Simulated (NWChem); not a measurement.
# CH₃NOSn; SMILES O=C=[N][SnH3]

Program: NWChem. Medium grid unless said otherwise, to which SCAN and Minnesota functionals are sensitive. Geometry: optimised at PBE-D3(BJ)/def2-SVP. def2 effective core potentials on Sn; no spin-orbit coupling.

**Question.** Order these by “orbital gap (eV)”, lowest first: SCAN/def2-SVP; M05-2X/def2-SVP; LC-BLYP (range parameter 0.33 per bohr)/def2-SVP; LDA (Slater exchange, PW92)/def2-SVP; B3LYP/def2-SVP.

**Answer.** LDA (Slater exchange, PW92)/def2-SVP (5.17), SCAN/def2-SVP (5.84), B3LYP/def2-SVP (6.95), M05-2X/def2-SVP (9.83), LC-BLYP (range parameter 0.33 per bohr)/def2-SVP (11.44)
